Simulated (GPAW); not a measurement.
# Mg/Al(110): simulated STM images

Wanted: filled- and empty-state images of Mg/Al(110), with its work function.

Calculated with GPAW 26.7.0; GPAW, PAW setups; slab in vacuum, relaxation, in the first sound run; inputs show where later runs differ.

**1. The structure**

The cell holds 6 atoms: 5 Al and 1 Mg. Its edges and angles: a = 4.050 Å, b = 2.864 Å, c = 25.590 Å, α = 90.0°, β = 90.0°, γ = 90.0°. Vacuum lies along c.

Coordinates:

```cif
data_structure
_symmetry_space_group_name_H-M 'P 1'
_symmetry_Int_Tables_number 1
_cell_length_a 4.0500
_cell_length_b 2.8638
_cell_length_c 25.5897
_cell_angle_alpha 90.000
_cell_angle_beta 90.000
_cell_angle_gamma 90.000
_cell_volume 296.80
loop_
_atom_site_label
_atom_site_type_symbol
_atom_site_fract_x
_atom_site_fract_y
_atom_site_fract_z
_atom_site_occupancy
Al1 Al 0.00000 0.00000 0.35170 1
Al2 Al 0.50000 0.50000 0.40766 1
Al3 Al 0.00000 0.00000 0.46362 1
Al4 Al 0.50000 0.50000 0.51957 1
Al5 Al 0.00000 0.00000 0.57553 1
Mg6 Mg 0.50000 0.00000 0.64830 1
```

**2. Relaxation**

The atoms are relaxed first, since the surface dipole, and with it the work function, follows the positions of the outer layers. The lowest 3 atoms are held at bulk positions and keep their forces.

File run.py:

```python
import json
import numpy as np
from ase import Atoms
from ase.constraints import FixAtoms
from ase.optimize import BFGS
from gpaw import GPAW, PW

slab = Atoms(
    ['Al', 'Al', 'Al', 'Al', 'Al', 'Mg'],
    positions=[
        [0.00000, 0.00000, 9.00000],
        [2.02500, 1.43189, 10.43189],
        [0.00000, 0.00000, 11.86378],
        [2.02500, 1.43189, 13.29567],
        [0.00000, 0.00000, 14.72756],
        [2.02500, 0.00000, 16.58965]],
    cell=[[4.05, 0.0, 0.0], [0.0, 2.86378, 0.0], [0.0, 0.0, 25.58965]],
    pbc=[True, True, False])

slab.calc = GPAW(mode=PW(400), xc='PBE', kpts={'size': (8, 11, 1), 'gamma': True},
                 occupations={'name': 'fermi-dirac', 'width': 0.1}, nbands='200%',
                 convergence={'density': 1e-05}, maxiter=200,
                 poissonsolver={'dipolelayer': 'xy'},
                 symmetry={'tolerance': 1e-3, 'extra_ids': [1, 1, 1, 0, 0, 0]}, txt='slab.txt')
result = {}
slab.set_constraint(FixAtoms([0, 1, 2]))
path = []
opt = BFGS(slab, maxstep=0.2)
opt.attach(lambda: path.append((slab.get_potential_energy(), slab.positions.tolist(), slab.get_forces().tolist())))
result['relaxed'] = bool(opt.run(fmax=0.03, steps=40))
result['path'] = path
energy = slab.get_potential_energy()
fermi = slab.calc.get_fermi_level()
v = slab.calc.get_electrostatic_potential().mean((0, 1)) - fermi
n = slab.calc.get_pseudo_density().mean((0, 1))
L = slab.cell[2, 2]
z = np.arange(len(v)) * L / len(v)
low, high = slab.positions[:, 2].min(), slab.positions[:, 2].max()
below, above = np.interp([low - 6.8, high + 6.8], z, v)
slopes = [np.interp(x, z, np.gradient(v, z)) for x in (low - 6.8, high + 6.8)]
eps = np.array([[slab.calc.get_eigenvalues(k, s) for k in range(len(slab.calc.get_ibz_k_points()))]
                for s in range(slab.calc.get_number_of_spins())]) - fermi
top, bottom = eps[eps < 0].max(), eps[eps > 0].min()
dipole = slab.get_dipole_moment()[2]
print(f'energy {energy:.4f} eV, Fermi level {fermi:.4f} eV, dipole {dipole:.5f} e A')
print(f'potential 6.8 A off the faces, from the Fermi level: lower {below:.4f} eV, upper {above:.4f} eV')
print(f'slope of the potential there: lower {slopes[0]:.5f}, upper {slopes[1]:.5f} eV/A')
print(f'nearest levels on the mesh: {top:.4f} and {bottom:.4f} eV')
print('magnetic moment', round(slab.get_magnetic_moment(), 3))
result.update(energy=energy, fermi=fermi, dipole=dipole, below=below, above=above, slopes=slopes, edges=[top, bottom],
              z=z.tolist(), v=v.tolist(), n=n.tolist(), positions=slab.positions.tolist(),
              forces=slab.get_forces(apply_constraint=False).tolist(), moments=slab.get_magnetic_moments().tolist())
json.dump(result, open('result.json', 'w'))
```

Run with:

```
OMP_NUM_THREADS=1 OPENBLAS_NUM_THREADS=1 python run.py
```

Output:

```text
Step          Energy          fmax
BFGS:    0      -18.617801        0.730005
BFGS:    1      -18.627470        0.669278
BFGS:    2      -18.677074        0.070906
BFGS:    3      -18.677167        0.068618
BFGS:    4      -18.678213        0.015690
energy -18.6378 eV, Fermi level -0.1292 eV, dipole 0.02403 e A
potential 6.8 A off the faces, from the Fermi level: lower 4.0004 eV, upper 3.6252 eV
slope of the potential there: lower -0.00004, upper 0.00005 eV/A
nearest levels on the mesh: -0.0281 and 0.0658 eV
magnetic moment 0.0
```

It took 5 min on 1 thread of Arm Neoverse V2, shared host; peak memory 0.29 GiB.

The steps of the relaxation:

```tsv
step	energy less that of the first step (eV)	largest force (eV/Å)
1	0.0000	0.7300
2	-0.0100	0.6693
3	-0.0625	0.0709
4	-0.0626	0.0686
5	-0.0641	0.0157
```

The atoms that moved most (Å):

```tsv
atom	dx	dy	dz	length
Al5	0.000	0.000	-0.126	0.126
Mg6	0.000	0.000	0.076	0.076
Al4	0.000	0.000	0.009	0.009
```

The relaxed structure:

```xyz
6
Lattice="4.0500 0.0000 0.0000 0.0000 2.8638 0.0000 0.0000 0.0000 25.5897" Properties=species:S:1:pos:R:3
Al    0.0000    0.0000    9.0000
Al    2.0250    1.4319   10.4319
Al    0.0000    0.0000   11.8638
Al    2.0250    1.4319   13.3051
Al    0.0000    0.0000   14.6012
Mg    2.0250    0.0000   16.6659
```

This step gave:

| Quantity | Value |
| --- | --- |
| dipole along the normal | 0.02403 e·Å |
| levels nearest the Fermi level on the mesh | -0.02807, 0.06579 eV from the Fermi level |
| upper work function | 3.625 eV |
| lower work function | 4.000 eV |

The electrostatic potential energy of an electron (without an applied field's), less the Fermi level, planar mean oscillates, so the rows of the table below give means over windows of 1.44 Å about each position, cut where the curve ends. Its maxima inside the range that stand out by 2 % of the span (Å: eV): 9.7: -5.02, 11.2: -5.05, 12.6: -4.93, 14.0: -6.33, 15.7: -0.314. Its minima: 9.1: -8.95, 10.4: -9.36, 11.8: -9.36, 13.3: -9.59, 14.6: -9.21, 16.6: -6.93.

Electrostatic potential energy of an electron (without an applied field's), less the Fermi level, planar mean against z; means over each step:

```tsv
z (Å)	electrostatic potential energy of an electron (without an applied field's), less the Fermi level, planar mean (eV)
0.72	3.98
2.16	4.00
3.60	4.00
5.04	4.00
6.48	3.88
7.92	0.848
9.36	-6.82
10.80	-7.08
12.24	-7.06
13.68	-7.89
15.12	-4.31
16.56	-4.21
18.00	1.74
19.44	3.52
20.88	3.62
22.32	3.63
23.76	3.63
25.20	3.64
```

Pseudo valence density, planar mean against z:

```tsv
z (Å)	pseudo valence density, planar mean (e/Å³)
5	6.8e-5
6	7.5e-4
7	0.00828
8	0.0660
9	0.120
10	0.193
11	0.199
12	0.157
13	0.185
14	0.211
15	0.144
16	0.133
17	0.515
18	0.0283
19	0.00449
20	5.4e-4
21	6.1e-5
```

The relaxation lowered the energy of the cell by 0.0641 eV (energies extrapolated to zero smearing; the optimiser's log prints free energies). The largest force left on a free atom is 0.016 eV/Å.

**3. The slab's potential**

With the geometry fixed, the planar mean of the potential gives the vacuum level on each side.

This step: GPAW, PAW setups; slab in vacuum (GPAW 26.7.0).

Edit run.py of step 2 so:

```diff
@@ -3,4 +3,3 @@
 from ase import Atoms
-from ase.constraints import FixAtoms
-from ase.optimize import BFGS
+from ase.dft.stm import STM
 from gpaw import GPAW, PW
@@ -13,5 +12,5 @@
         [0.00000, 0.00000, 11.86378],
-        [2.02500, 1.43189, 13.29567],
-        [0.00000, 0.00000, 14.72756],
-        [2.02500, 0.00000, 16.58965]],
+        [2.02500, 1.43189, 13.30515],
+        [-0.00000, -0.00000, 14.60125],
+        [2.02500, -0.00000, 16.66590]],
     cell=[[4.05, 0.0, 0.0], [0.0, 2.86378, 0.0], [0.0, 0.0, 25.58965]],
@@ -23,10 +22,4 @@
                  poissonsolver={'dipolelayer': 'xy'},
-                 symmetry={'tolerance': 1e-3, 'extra_ids': [1, 1, 1, 0, 0, 0]}, txt='slab.txt')
+                 symmetry={'tolerance': 1e-3}, txt='slab.txt')
 result = {}
-slab.set_constraint(FixAtoms([0, 1, 2]))
-path = []
-opt = BFGS(slab, maxstep=0.2)
-opt.attach(lambda: path.append((slab.get_potential_energy(), slab.positions.tolist(), slab.get_forces().tolist())))
-result['relaxed'] = bool(opt.run(fmax=0.03, steps=40))
-result['path'] = path
 energy = slab.get_potential_energy()
@@ -52,2 +45,16 @@
               forces=slab.get_forces(apply_constraint=False).tolist(), moments=slab.get_magnetic_moments().tolist())
+
+# Images need the states of the whole zone, up to time reversal
+slab.calc = slab.calc.fixed_density(symmetry={'point_group': False}, txt='states.txt', nbands='260%',
+                                    convergence={'bands': 'CBM+0.8'})
+stm = STM(slab)
+result['stm'] = []
+for bias in [-0.5, 0.5]:
+    height = high + 4.0
+    current = stm.get_averaged_current(bias, height)
+    x, y, h = stm.scan(bias, current)
+    i, f = divmod(height / L * stm.ldos.shape[2], 1)
+    I = abs((1 - f) * stm.ldos[:, :, int(i)] + f * stm.ldos[:, :, int(i) + 1])
+    print(f'bias {bias} V: mean current at 4.0 A {current:.4e}, corrugation {np.ptp(h):.4f} A')
+    result['stm'].append(dict(bias=bias, current=current, h=(h - high).tolist(), I=I.tolist()))
 json.dump(result, open('result.json', 'w'))
```

Output:

```text
energy -18.6378 eV, Fermi level -0.1292 eV, dipole 0.02402 e A
potential 6.8 A off the faces, from the Fermi level: lower 4.0004 eV, upper 3.6252 eV
slope of the potential there: lower -0.00004, upper 0.00004 eV/A
nearest levels on the mesh: -0.0281 and 0.0658 eV
magnetic moment 0.0
bias -0.5 V: mean current at 4.0 A 2.9835e-05, corrugation 0.0873 A
bias 0.5 V: mean current at 4.0 A 4.8476e-05, corrugation 0.1882 A
```

It took 2.8 min on 1 thread; peak memory 0.51 GiB.

Numbers from this step:

```
dipole along the normal                    : 0.02402 e·Å
levels nearest the Fermi level on the mesh : -0.02807, 0.06580 eV from the Fermi level
corrugation -0.5                           : 0.08730 Å
corrugation 0.5                            : 0.1882 Å
```

The electrostatic potential energy of an electron (without an applied field's), less the Fermi level, planar mean oscillates, so the rows of the table below give means over windows of 1.44 Å about each position, cut where the curve ends. Its maxima inside the range that stand out by 2 % of the span (Å: eV): 9.7: -5.02, 11.2: -5.05, 12.6: -4.93, 14.0: -6.33, 15.7: -0.314. Its minima: 9.1: -8.95, 10.4: -9.36, 11.8: -9.36, 13.3: -9.59, 14.6: -9.21, 16.6: -6.93.

Electrostatic potential energy of an electron (without an applied field's), less the Fermi level, planar mean against z; means over each step:

(Unchanged from step 2.)

Table of pseudo valence density, planar mean by z:

```tsv
z (Å)	pseudo valence density, planar mean (e/Å³)
5	6.8e-5
6	7.5e-4
7	0.00828
8	0.0660
9	0.120
10	0.193
11	0.199
12	0.157
13	0.185
14	0.211
15	0.144
16	0.133
17	0.515
18	0.0283
19	0.00449
20	5.4e-4
21	6.1e-5
```

Tip height over the top atom over a1 and a2. Sample bias -0.5 V, constant current at the mean current 4.0 Å over the top atom.

Ten even steps from '_' (3.955 Å) to '@' (4.043 Å):
```
____..::--++**##%%@@@@@@%%##**++--::..__
____..::--++**##%%@@@@@@%%##**++--::..__
____..::--++**##%%@@@@@@%%##**++--::..__
____..::--++**##%%@@@@@@%%##**++--::..__
____..::--++**##%%@@@@@@%%##**++--::..__
____..::--++**##%%@@@@@@%%##**++--::..__
____..::--++**##%%@@@@@@%%##**++--::..__
____..::--++**##%%@@@@@@%%##**++--::..__
____..::--++**##%%@@@@@@%%##**++--::..__
____..::--++**##%%@@@@@@%%##**++--::..__
____..::--++**##%%@@@@@@%%##**++--::..__
____..::--++**##%%@@@@@@%%##**++--::..__
____..::--++**##%%@@@@@@%%##**++--::..__
____..::--++**##%%@@@@@@%%##**++--::..__
```
Columns: a1 from 0 to 0.95; rows upwards: a2 from 0 to 0.929.

Local density of states summed over the bias window over a1 and a2. Sample bias -0.5 V, constant height 4.0 Å over the top atom.

Ten even steps from '_' (2.71 × 1e-5 arbitrary) to '@' (3.26 × 1e-5 arbitrary):
```
____..::--++**##@@@@@@@@@@##**++--::..__
____..::--++**##@@@@@@@@@@##**++--::..__
____..::--++**##@@@@@@@@@@##**++--::..__
____..::--==**##%%@@@@@@%%##**==--::..__
______..--==**##%%@@@@@@%%##**==--..____
______..--==**##%%@@@@@@%%##**==--..____
______..--==**##%%@@@@@@%%##**==--..____
______..--==**##%%@@@@@@%%##**==--..____
______..--==**##%%@@@@@@%%##**==--..____
____..::--==**##%%@@@@@@%%##**==--::..__
____..::--++**##@@@@@@@@@@##**++--::..__
____..::--++**##@@@@@@@@@@##**++--::..__
____..::--++**##@@@@@@@@@@##**++--::..__
____..::--==**##@@@@@@@@@@##**==--::..__
```
Columns: a1 from 0 to 0.95; rows upwards: a2 from 0 to 0.929.

Tip height over the top atom over a1 and a2. Sample bias 0.5 V, constant current at the mean current 4.0 Å over the top atom.

Values in Å, 14 rows by 16 columns, each cell a mean:
```
3.90 3.91 3.94 3.97 4.00 4.03 4.06 4.08 4.08 4.08 4.06 4.03 3.99 3.96 3.93 3.91
3.90 3.91 3.94 3.97 4.00 4.03 4.06 4.08 4.08 4.08 4.06 4.03 3.99 3.96 3.93 3.91
3.90 3.91 3.94 3.97 4.00 4.03 4.06 4.08 4.09 4.08 4.06 4.03 3.99 3.96 3.93 3.91
3.90 3.91 3.94 3.97 4.00 4.03 4.06 4.08 4.09 4.08 4.06 4.03 3.99 3.96 3.93 3.91
3.90 3.91 3.94 3.97 4.00 4.03 4.06 4.08 4.09 4.08 4.06 4.03 3.99 3.96 3.93 3.91
3.90 3.91 3.94 3.97 4.01 4.04 4.06 4.08 4.09 4.08 4.06 4.03 3.99 3.96 3.93 3.91
3.90 3.91 3.94 3.97 4.01 4.04 4.06 4.08 4.09 4.08 4.06 4.03 3.99 3.96 3.93 3.91
3.90 3.91 3.94 3.97 4.01 4.04 4.06 4.08 4.09 4.08 4.06 4.03 3.99 3.96 3.93 3.91
3.90 3.91 3.94 3.97 4.00 4.03 4.06 4.08 4.09 4.08 4.06 4.03 3.99 3.96 3.93 3.91
3.90 3.91 3.94 3.97 4.00 4.03 4.06 4.08 4.09 4.08 4.06 4.03 3.99 3.96 3.93 3.91
3.90 3.91 3.94 3.97 4.00 4.03 4.06 4.08 4.09 4.08 4.06 4.03 3.99 3.96 3.93 3.91
3.90 3.91 3.94 3.97 4.00 4.03 4.06 4.08 4.08 4.08 4.06 4.03 3.99 3.96 3.93 3.91
3.90 3.91 3.94 3.97 4.00 4.03 4.06 4.08 4.08 4.08 4.06 4.03 3.99 3.96 3.93 3.91
3.90 3.91 3.94 3.97 4.00 4.03 4.06 4.08 4.08 4.07 4.06 4.03 3.99 3.96 3.93 3.91
```
Columns: a1 from 0 to 0.95; rows upwards: a2 from 0 to 0.929.

Local density of states summed over the bias window over a1 and a2. Sample bias 0.5 V, constant height 4.0 Å over the top atom.

Ten even steps from '0' (4.01 × 1e-5 arbitrary) to '9' (5.70 × 1e-5 arbitrary):
```
00023467899987643200
00023467899987643200
00023467899987643200
00123467899987643210
00123467899987643210
00123467899987643210
00113467999997643110
00123467899987643210
00123467899987643210
00123467899987643210
00023467899987643200
00023467899987643200
00023467899987643200
00023467899987643200
```
Columns: a1 from 0 to 0.95; rows upwards: a2 from 0 to 0.929.

Force by atom:

```tsv
atom	x (eV/Å)	y (eV/Å)	z (eV/Å)	size
Al1	0.000	0.000	0.262	0.262
Al2	0.000	0.000	-0.064	0.064
Al3	0.000	0.000	-0.223	0.223
Al4	0.000	0.000	-0.004	0.004
Al5	0.000	0.000	0.016	0.016
Mg6	0.000	0.000	0.014	0.014
```

The potential is flat to 4.4e-5 eV/Å where it is read, so the vacuum is wide enough.

**4. A changed run**

One more run, with changed settings.

Edit run.py of step 3 so:

```diff
@@ -3,4 +3,4 @@
 from ase import Atoms
-from ase.dft.stm import STM
 from gpaw import GPAW, PW
+from gpaw.external import ConstantElectricField
 
@@ -20,4 +20,5 @@
                  occupations={'name': 'fermi-dirac', 'width': 0.1}, nbands='200%',
-                 convergence={'density': 1e-05}, maxiter=200,
+                 convergence={'density': 1e-05}, maxiter=75,
                  poissonsolver={'dipolelayer': 'xy'},
+                 external=ConstantElectricField(1.5, [0, 0, 1]),
                  symmetry={'tolerance': 1e-3}, txt='slab.txt')
@@ -45,16 +46,2 @@
               forces=slab.get_forces(apply_constraint=False).tolist(), moments=slab.get_magnetic_moments().tolist())
-
-# Images need the states of the whole zone, up to time reversal
-slab.calc = slab.calc.fixed_density(symmetry={'point_group': False}, txt='states.txt', nbands='260%',
-                                    convergence={'bands': 'CBM+0.8'})
-stm = STM(slab)
-result['stm'] = []
-for bias in [-0.5, 0.5]:
-    height = high + 4.0
-    current = stm.get_averaged_current(bias, height)
-    x, y, h = stm.scan(bias, current)
-    i, f = divmod(height / L * stm.ldos.shape[2], 1)
-    I = abs((1 - f) * stm.ldos[:, :, int(i)] + f * stm.ldos[:, :, int(i) + 1])
-    print(f'bias {bias} V: mean current at 4.0 A {current:.4e}, corrugation {np.ptp(h):.4f} A')
-    result['stm'].append(dict(bias=bias, current=current, h=(h - high).tolist(), I=I.tolist()))
 json.dump(result, open('result.json', 'w'))
```

Output:

```text
energy -19.6067 eV, Fermi level -1.1504 eV, dipole 1.44433 e A
potential 6.8 A off the faces, from the Fermi level: lower 17.3336 eV, upper -4.5451 eV
slope of the potential there: lower -0.72331, upper 0.02142 eV/A
nearest levels on the mesh: -0.0110 and 0.0285 eV
magnetic moment 0.0
```

Elapsed: 2.7 min, on 1 thread; peak memory 0.36 GiB.

The run finished. A setting was moved off its sound value on purpose, so it serves as a test and not as the result.

The fault put into the input: a field far too strong (field = 1.5).

The two runs compared:

```tsv
quantity	this run	sound run	difference
dipole along the normal (e·Å)	1.4443	0.024023	1.42
```

The two runs differ clearly in the dipole along the normal: 1.44 e·Å against 0.0240 e·Å.

**5. Outcome**

| Item | Value |
| --- | --- |
| work function, upper and lower face | 3.625 and 4.000 eV |
| dipole along the normal | 0.0240 e Å |
| corrugation at -0.5 V | 0.0873 Å |
| corrugation at 0.5 V | 0.188 Å |

In words: The corrugation at constant current is largest at 0.5 V, where the tip height varies by 0.19 Å over the cell. Negative sample bias images filled states, positive bias empty ones. The two faces differ by 0.38 eV, the step that the slab's dipole makes (e p/(ε0 A) gives 0.37 eV), so the dipole layer is needed. The images are of Tersoff-Hamann type: an s-wave tip, no tip-sample forces, heights closer than in a microscope. The cell of 11.6 Å² holds one Mg, started on one chosen site; other sites and coverages weren't tried. The in-plane lattice was kept as typed, which isn't the functional's own and leaves some strain; spin-orbit coupling and temperature are left out.

[Logs are printed without paths, hosts, clocks, repeated set-up lines and the standing remarks that a program may print on its own settings, such as how far it seeks lower states.]

[Hosts, paths, dates, database ids (printed as entryN), source tags and the programs' standing remarks are cut or masked in the printed files.]
